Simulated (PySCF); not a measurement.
Gas-phase reaction: Si2H6 + 3 C3H6 (cyclic) + 4 CCl → 2 (CH3)2SiCl2 + 3 C3H4 (allene)

Method: PySCF energies plus ideal-gas RRHO corrections (1 bar). † marks an energy on the PBE0/def2-TZVP geometry and frequencies; other levels use their own. 6-31G* has spherical d functions here. Open shells (unrestricted): CCl (multiplicity 2, electronic degeneracy 4); the rest are closed-shell singlets. Spin-orbit splitting is ignored; it lowers the true energy and changes the entropy of CCl. B3LYP is the form with VWN-RPA correlation. The harmonic model lacks anharmonicity and excited electronic states, which grow with temperature; levels with a mode under 35 cm⁻¹ are left out. Internal rotation in Si2H6, (CH3)2SiCl2 is treated as a harmonic vibration of one conformer, which makes the entropy rough.

| level | ΔE electronic, kJ | ΔH°(298 K), kJ | ΔS°(298 K), J/K | ΔG°(800 K), kJ |
|---|---|---|---|---|
| B3LYP/6-31G* | -2297 | -2244 | -440 | -1900 |
| BLYP/def2-TZVP† | -2277 | -2228 | -437 | -1888 |
| HF/def2-TZVP† | -2056 | -2007 | -437 | -1667 |
| M06-2X/def2-TZVP† | -2381 | -2332 | -437 | -1992 |
| PBE/def2-SVP | -2330 | -2281 | -433 | -1944 |
| PBE/def2-TZVP† | -2321 | -2272 | -437 | -1932 |
| PBE0/def2-QZVP† | -2334 | -2286 | -437 | -1945 |
| PBE0/def2-TZVP | -2330 | -2281 | -437 | -1940 |
| ωB97M-V/def2-TZVP† | -2381 | -2332 | -437 | -1992 |
| ωB97X-V/def2-TZVP† | -2316 | -2267 | -437 | -1927 |
ΔH° is lowest at M06-2X/def2-TZVP† and highest at HF/def2-TZVP†. No reference value is set beside these.
